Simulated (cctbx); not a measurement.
# Occupancies in FeSbRu

Cell a = 5.9250 Å, b = 3.8770 Å, c = 6.9280 Å, α = 90.00°, β = 90.00°, γ = 90.00°; space group Pnma (no. 62); nominal formula FeSbRu.

The data are simulated with cctbx, not measured: Mo Kα, λ = 0.71073 Å, to d = 0.6 Å, 50 % of the full sphere, strongest reflection 5000 counts, noise from counting, a 2 % proportional error and a noise floor of 15 counts (s.d.); no absorption.

With every site full:

```text
Rint 0.048, 418 unique reflections to 0.60 A
cycle     R1     wR2    GooF  max shift (A)
   1  0.2352  0.4388  11.001   0.00142
   2  0.0456  0.0922   2.311   0.00004
final R1 0.0456 wR2 0.0922 GooF 2.311  parameters 18  data/parameter 23.2
atom        x        y        z      Ueq    occ   su(xyz)  su(Uiso or U11)
Sb1    0.26987  0.75000  0.62625   0.0039  1.000  0.00016  0.0004
Ru1    0.52767  0.75000  0.17669   0.0094  1.000  0.00024  0.0006
Fe2    0.64033  0.75000  0.56939  -0.0025  1.000  0.00030  0.0007  NPD
difference map: max 8.40 min -6.88 rms 1.38
Q1    0.1344  0.7500  0.9669    4    8.53  0.25 A from Fe2
Q2    0.0000  0.0000  0.5000    4    5.47  1.57 A from Ru1
Q3    0.0993  0.2500  0.7291    4    3.72  0.84 A from Ru1
Q4    0.2128  0.7500  0.1007    4    3.56  1.25 A from Fe2
Q5    0.0861  0.6448  0.5422    8    3.50  1.30 A from Sb1
Q6    0.1498  0.7500  0.3700    4    3.22  0.79 A from Ru1
```

With the occupancies of the suspect sites free, each still typed as its main element:

```text
Rint 0.048, 418 unique reflections to 0.60 A
cycle     R1     wR2    GooF  max shift (A)
   1  0.1458  0.2810   7.061   0.00135
   3  0.0217  0.0370   0.930   0.00003
final R1 0.0217 wR2 0.0370 GooF 0.929  parameters 20  data/parameter 20.9
atom        x        y        z      Ueq    occ   su(xyz)  su(Uiso or U11)
Sb1    0.27002  0.75000  0.62628   0.0044  1.000  0.00006  0.0002
Ru1    0.52752  0.75000  0.17662   0.0058  0.883  0.00010  0.0003
Fe2    0.64008  0.75000  0.56936   0.0030  1.183  0.00012  0.0003
su of occupancy Ru1: 0.004
su of occupancy Fe2: 0.006
difference map: max 3.54 min -4.47 rms 0.89
Q1    0.2201  0.7500  0.1022    4    3.57  1.28 A from Fe2
Q2    0.0000  0.0000  0.5000    4    3.54  1.57 A from Ru1
Q3    0.1304  0.7500  0.3569    4    3.34  0.65 A from Ru1
Q4    0.2245  0.2500  0.4868    4    3.20  0.89 A from Fe2
Q5    0.2232  0.2500  0.9003    4    3.02  1.57 A from Sb1
Q6    0.1520  0.7500  0.8157    4    2.87  0.80 A from Fe2
```

**Question.** What is the disorder?

X-rays count electrons. Ru1 refines to 0.883(0.004), or 38.9 electrons; the site truly holds 0.7 Ru and 0.3 Fe, 38.6 electrons, which is 0.877 of Ru; Fe2 refines to 1.183(0.006), or 30.8 electrons; the site truly holds 0.7 Fe and 0.3 Ru, 31.4 electrons, which is 1.208 of Fe. A value under 1 can't tell vacancies from a lighter guest, and one over 1 needs a heavier guest; chemistry or a second radiation must settle which. Occupancy correlates with U and the scale, and the two elements' form factors differ in shape, so the match is approximate.

Freeing them takes R1 from 0.0456 to 0.0217 and GooF from 2.31 to 0.93.

This is a model crystal, built by substitution and not relaxed, with assumed displacement parameters.

Run times and hardware (cctbx, FeSbRu), all on 1 thread of Arm Neoverse V2, shared host:

| run | wall time |
| --- | --- |
| refinement (altered settings) | 0.38 s |
| refinement | 0.44 s |

[Middle refinement cycles are left out of these outputs.]

[Logs are printed without paths, hosts, clocks, repeated set-up lines and the standing remarks that a program may print on its own settings, such as how far it seeks lower states.]
